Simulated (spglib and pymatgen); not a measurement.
**CrSiTe3 in R-3**

Space group R-3, hexagonal axes (No. 148); a = 6.8305 Å, b = 6.8305 Å, c = 21.7730 Å, α = 90.00°, β = 90.00°, γ = 120.00°

```json
[
 {"atom": "Cr", "site": "6c", "symmetry": "3.", "x": "0.0000", "y": "0.0000", "z": "0.3338"},
 {"atom": "Si", "site": "6c", "symmetry": "3.", "x": "0.0000", "y": "0.0000", "z": "0.0522"},
 {"atom": "Te", "site": "18f", "symmetry": "1", "x": "0.3602", "y": "0.0019", "z": "0.0795"}
]
```

The cell is strained by +3 % along [010]; perpendicular directions and fractional coordinates are kept.

Task: Which space group has the crystal after this change?

Result: Triclinic, point group -1 (order 2, from 6), Pearson symbol aP10. Sites in one of the equivalent settings:

Space group P-1 (No. 2); a = b = 6.8823 Å, c = 8.2599 Å, α = β = 65.77°, γ = 61.48°

| atom | site | symmetry | x | y | z |
|---|---|---|---|---|---|
| Cr | 2i | 1 | 0.6662 | 0.6662 | 0.0015 |
| Si | 2i | 1 | 0.0522 | 0.0522 | 0.8434 |
| Te | 2i | 1 | 0.0776 | 0.4398 | 0.7614 |
| Te | 2i | 1 | 0.2788 | 0.9224 | 0.2386 |
| Te | 2i | 1 | 0.5602 | 0.2788 | 0.2386 |

Coordinates from mp-3779 of the Materials Project (computed, not measured). Worked out with spglib and pymatgen to 0.01 Å.
